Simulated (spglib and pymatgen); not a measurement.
Space group C2/m (No. 12); a = 12.380 Å, b = 6.101 Å, c = 7.538 Å, α = γ = 90.00°, β = 115.76°

| atom | site | symmetry | x | y | z |
|---|---|---|---|---|---|
| K | 4i | m | 0.0075 | 0.5000 | 0.2329 |
| K | 4i | m | 0.1554 | 0.0000 | 0.7488 |
| W | 4i | m | 0.1758 | 0.0000 | 0.2276 |
| O | 8j | 1 | 0.1424 | 0.2391 | 0.0755 |
| O | 4i | m | 0.0871 | 0.0000 | 0.3625 |
| O | 4i | m | 0.3337 | 0.0000 | 0.3863 |

Generate every atomic position in the conventional cell.

28 atoms, in fractional coordinates:

| atom | x | y | z |
|---|---|---|---|
| K | 0.0075 | 0.5000 | 0.2329 |
| K | 0.4925 | 0.0000 | 0.7671 |
| K | 0.5075 | 0.0000 | 0.2329 |
| K | 0.9925 | 0.5000 | 0.7671 |
| K | 0.1554 | 0.0000 | 0.7488 |
| K | 0.3446 | 0.5000 | 0.2512 |
| K | 0.6554 | 0.5000 | 0.7488 |
| K | 0.8446 | 0.0000 | 0.2512 |
| W | 0.1758 | 0.0000 | 0.2276 |
| W | 0.3242 | 0.5000 | 0.7724 |
| W | 0.6758 | 0.5000 | 0.2276 |
| W | 0.8242 | 0.0000 | 0.7724 |
| O | 0.1424 | 0.2391 | 0.0755 |
| O | 0.1424 | 0.7609 | 0.0755 |
| O | 0.3576 | 0.2609 | 0.9245 |
| O | 0.3576 | 0.7391 | 0.9245 |
| O | 0.6424 | 0.2609 | 0.0755 |
| O | 0.6424 | 0.7391 | 0.0755 |
| O | 0.8576 | 0.2391 | 0.9245 |
| O | 0.8576 | 0.7609 | 0.9245 |
| O | 0.0871 | 0.0000 | 0.3625 |
| O | 0.4129 | 0.5000 | 0.6375 |
| O | 0.5871 | 0.5000 | 0.3625 |
| O | 0.9129 | 0.0000 | 0.6375 |
| O | 0.1663 | 0.5000 | 0.6137 |
| O | 0.3337 | 0.0000 | 0.3863 |
| O | 0.6663 | 0.0000 | 0.6137 |
| O | 0.8337 | 0.5000 | 0.3863 |

Coordinates from mp-18780 of the Materials Project (computed, not measured). Analysis: spglib and pymatgen, 0.01 Å.
